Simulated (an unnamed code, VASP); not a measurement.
# LiH: VASP beside the unnamed code, part 2 of 2

Aim: how closely do two programs agree when they are given the same cell, functional and k mesh?

VASP 6.6.1 and the unnamed code.

So far. Step 2 (VASP: single point, r2SCAN): The run ends at a pressure of -0.26 GPa. Step 3 (unnamed code: single point, r2SCAN): The run ends at a pressure of 0.71 GPa.

The database entry behind the starting cell differs from later determinations by our own check (the deuteride, about 0.2 % short), so it need not match the best structure at ambient conditions.

**6. The unnamed code: single point, PBE**

Level of this step: the unnamed code beside VASP: Kohn-Sham DFT, plane waves, PBE (unnamed code).

With cell and atoms fixed, the geometry can't cause a difference; cores, projectors, grids and the points listed under the comparison can. The cell compared in this pair holds 17.41 Å³, against 15.88 Å³ for the pair before.

Input file input.yaml:

```yaml
crystal:
  lattice:
    - [0.0, 2.0569171532, 2.0569171532]
    - [2.0569171532, 0.0, 2.0569171532]
    - [2.0569171532, 2.0569171532, 0.0]
  atoms:
    - { symbol: Li, position: [0.0, 0.0, 0.0] }
    - { symbol: H, position: [0.5, 0.5, 0.5] }
hamiltonian:
  xc: pbe
  pseudopotentials: { kind: paw }
kpoints:
  mp_grid: { grid: [4, 4, 4] }
scf:
  occupations: { method: gaussian, width: 0.05 }
  n_extra_bands: 4
output:
  forces: true
  stress: true
  eigenvalues: true
```

Started as:

```console
$ dft run input.yaml --threads 2 --pin off --max-ram 4608MiB --backend cpu --events-out ev --progress --plain --runs-dir out
```

Numbers of over 12 decimals in the logs are rounded to 6 here.

The program printed:

```text
[...]
Crystal: 2 atoms, lattice volume = 17.405 Å³
Basis set: ecut = 420 eV, 331 PW (Γ), exchange–correlation on 40×40×40 points (8 copies of the dense FFT grid, shifted against one another)
Bands: 6, of which v1, the nominal top of the filled ones, is band 2 counted from 1 (1 counted from 0)
Symmetry: 48 space group operations
[...]
k-points: 8 of 64
[...]
Free energy (F): -221.369155 eV
[...]
Internal energy: -221.369155 eV  (E = F + TS)
E sigma→0 (E₀):  -221.369155 eV
Fermi energy:    1.867453 eV
[...]
--- Stress (GPa, compression-positive) ---
       -2.245793       0.000000      -0.000000
        0.000000      -2.245793      -0.000000
        0.000000      -0.000000      -2.245793
  P = ⅓ Tr σ = -2.2458 GPa (-22.458 kbar)
--- Band table (eV; the first three rows and the last of 8) ---
[...]
[key lines of the parts left out:]
SCF converged after 6 iterations
```

Wall time 0.67 s (2 threads of Arm Neoverse V2, shared host); peak memory 0.23 GiB; 0.76 s of CPU time.

The run ends at a pressure of -2.25 GPa.

**7. VASP: single point, PBE**

The same cell, functional, mesh and smearing now go to VASP, with its own data sets and cutoff.

Input file INCAR:

```
SYSTEM = LiH
PREC = Accurate
ENCUT = 410
EDIFF = 1E-08
NELM = 100
ISMEAR = 0
SIGMA = 0.05
LREAL = .FALSE.
ALGO = Normal
GGA = PE
NBANDS = 7
LORBIT = 11
LWAVE = .TRUE.
LCHARG = .FALSE.
KPAR = 8
```

Input file POSCAR:

```
LiH
1.0
    0.0000000000      2.0569171532      2.0569171532
    2.0569171532      0.0000000000      2.0569171532
    2.0569171532      2.0569171532      0.0000000000
Li H
1 1
Direct
    0.0000000000      0.0000000000      0.0000000000
    0.5000000000      0.5000000000      0.5000000000
```

Input file KPOINTS:

```
Automatic mesh
0
Gamma
4 4 4
0 0 0
```

PAW data sets: Li_GW and H_GW (PBE family, release 64).

Started as:

```console
$ mpirun -np 8 vasp_std
```

The program printed:

```text
[banner, memory and clock lines left out]
running    8 mpi-ranks, on    1 nodes
[...]
[... a notice as in an earlier step ...]

 LDA part: xc-table for (Slater+PW92), standard interpolation
 POSCAR, INCAR and KPOINTS ok, starting setup
[...]
entering main loop
       N       E                     dE             d eps       ncg     rms          rms(c)
DAV:   1    -0.450441206989E+01   -0.45044E+01   -0.11387E+03   126   0.194E+02
DAV:   2    -0.629691920331E+01   -0.17925E+01   -0.17925E+01   154   0.204E+01
DAV:   3    -0.630392513454E+01   -0.70059E-02   -0.70059E-02   154   0.157E+00
DAV:   4    -0.630393122185E+01   -0.60873E-05   -0.60873E-05   168   0.372E-02
[...]
DAV:  12    -0.608780139762E+01    0.10228E-06   -0.10576E-08    98   0.653E-04    0.251E-04
DAV:  13    -0.608780144895E+01   -0.51328E-07   -0.20598E-09    56   0.178E-04    0.188E-05
DAV:  14    -0.608780144999E+01   -0.10380E-08   -0.15602E-10    56   0.740E-05
   1 F= -.60878014E+01 E0= -.60878014E+01  d E =-.172108E-12
 writing wavefunctions
```

From OUTCAR (step 7):

```text
  Total       -0.3369827     -0.3369827     -0.3369827      0.0000000     -0.0000000      0.0000000
  in kB      -31.0197107    -31.0197107    -31.0197107      0.0000000     -0.0000000      0.0000000
  external PRESSURE =     -31.0197107 kB  Pullay stress =       0.0000000 kB

 POSITION                                       TOTAL-FORCE (eV/Angst)
 -----------------------------------------------------------------------------------
      0.00000      0.00000      0.00000        -0.000000     -0.000000     -0.000000
      2.05692      2.05692      2.05692         0.000000      0.000000      0.000000
 -----------------------------------------------------------------------------------
    total drift:                                0.000000      0.000000      0.000000

  FREE ENERGIE OF THE ION-ELECTRON SYSTEM (eV)
  ---------------------------------------------------
  free  energy   TOTEN  =        -6.0878014500 eV

  energy  without entropy=       -6.0878014500  energy(sigma->0) =       -6.08780145

[... 1 part as in an earlier step ...]

[... 2 further parts left out ...]
[key lines of the parts left out:]
E-fermi :  -2.5464
```

The run ends at a pressure of -3.10 GPa.

**8. Comparison**

What differs besides the data sets and the points named for the pairs above, as far as they apply: the cutoff is 420 eV in the unnamed code and 410 eV in VASP; VASP leaves aspherical gradient terms in its spheres out (LASPH is not set), the unnamed code keeps them. Total energies have different zeros and are not compared.

The two programs side by side:

| quantity | unnamed code | VASP | difference |
| --- | --- | --- | --- |
| gap on the k mesh (eV) | 3.028 | 3.021 | +0.007 |

Not compared: the pressure (VASP's GW data sets at this cutoff don't carry it). A gap on the mesh is an upper bound, since the band edges may lie between its points.

**9. Other set-ups**

Further runs change the set-up of one program: the unnamed code's method, potentials or start, or VASP's data sets, cutoff or form of LDA. The table gives the unnamed code less VASP for each quantity, since a change that brings one quantity closer may part another.

| run | gap on the k mesh (eV) |
| --- | --- |
| as above | 0.0071 |
| unnamed code's all-electron LAPW method | 0.0058 |

The further unnamed-code run took 0.33 s on 2 threads of Arm Neoverse V2, shared host.

**10. Summary of results**

```json
{
  "difference in gap on the k mesh (single point, r2SCAN)": "0.020 eV",
  "difference in gap on the k mesh (single point, PBE)": "0.0071 eV"
}
```

The difference in gap on the k mesh is 0.020 eV (single point, r2SCAN), within the 0.08 eV picked in this series as the mark of a large difference. For single point, r2SCAN, no further run moves any of the tabulated differences by more than a quarter of its size. For single point, PBE, no further run moves any of the tabulated differences by more than a quarter of its size. Such differences can come from data sets, numerical settings and the points named under the comparisons, not from the functional's error against experiment.

[Lines on the potential files, build, host, timing and source positions are cut from VASP's logs without a mark.]

[Logs are printed without paths, hosts, clocks, repeated set-up lines and the standing remarks that a program may print on its own settings, such as how far it seeks lower states.]

[Hosts, paths, dates, database ids (printed as entryN), source tags and the programs' standing remarks are cut or masked in the printed files.]
